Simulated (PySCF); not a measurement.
Gas-phase reaction: B(OH)₃ + 2 B₂O = B₂O₂ + B₃O₃H₃

Method: PySCF energies plus ideal-gas RRHO corrections (1 bar). S°(298 K) at PBE0/def2-TZVP differs from the NASA 1993 table for B₂O (+19 J/mol/K); whether the harmonic model or the table's entry is off was not settled. † marks an energy on the PBE0/def2-TZVP geometry and frequencies; other levels use their own. MP2 freezes the core. 6-31G* has spherical d functions here. All species are closed-shell singlets. B3LYP is the form with VWN-RPA correlation. MP2 isn't extrapolated to the basis-set limit; its ΔH°(298 K) is -1112.5 kJ in def2-SVP and -1045.5 kJ in def2-TZVPP. The harmonic model lacks anharmonicity and excited electronic states, which grow with temperature; levels with a mode under 35 cm⁻¹ are left out. Strong static correlation: B₂O. Internal rotation in B(OH)₃ is treated as a harmonic vibration of one conformer, which makes the entropy rough. Soft modes under 120 cm⁻¹ make the harmonic entropy rough for B₂O.

| level | ΔE electronic, kJ | ΔH°(298 K), kJ | ΔS°(298 K), J/K | ΔG°(800 K), kJ |
|---|---|---|---|---|
| B3LYP/6-31G* | -1111 | -1100 | -205 | -932 |
| BLYP/def2-TZVP† | -1020 | -1012 | -229 | -824 |
| HF/6-31G* | -968 | -958 | -207 | -787 |
| HF/def2-TZVP† | -873 | -864 | -229 | -677 |
| M06-2X/def2-TZVP† | -990 | -981 | -229 | -793 |
| MP2/def2-SVP† | -1121 | -1113 | -229 | -925 |
| PBE/def2-SVP | -1109 | -1101 | -195 | -941 |
| PBE/def2-TZVP† | -1057 | -1048 | -229 | -860 |
| PBE0/def2-SVP† | -1086 | -1078 | -229 | -890 |
| ωB97X-V/def2-TZVP† | -1009 | -1000 | -229 | -812 |
ΔH° is lowest at MP2/def2-SVP† and highest at HF/def2-TZVP†. No reference value is set beside these.
